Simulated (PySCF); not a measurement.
Gas-phase reaction: 4 SiH3 + C4H6 (butadiene) = 3 H2CSiH2 + CH3SiH3

Energies from PySCF, thermal terms from the rigid-rotor harmonic-oscillator model, ideal gas at 1 bar. † marks an energy on the PBE0/def2-TZVP geometry and frequencies. MP2 freezes the core. Open shells (unrestricted): SiH3 (multiplicity 2); the rest are closed-shell singlets. H2CSiH2: computed as isolated molecules; such fragments, hydroxides, amides, oligomers or adducts are transient or little studied in the gas. MP2 isn't extrapolated to the basis-set limit.

| level | ΔH°(298 K), kJ |
|---|---|
| BLYP/def2-TZVP† | -308 |
| HF/def2-TZVP† | ? |
| MP2/def2-SVP† | -276 |
| MP2/def2-TZVPP† | -339 |
| r2SCAN/def2-TZVP† | ? |
| ωB97M-V/def2-TZVP† | ? |
| ωB97X-V/def2-TZVP† | -330 |

Question: Fill in the missing entries.

Answer: 
- HF/def2-TZVP†, ΔH°(298 K), kJ: -100
- r2SCAN/def2-TZVP†, ΔH°(298 K), kJ: -291
- ωB97M-V/def2-TZVP†, ΔH°(298 K), kJ: -356
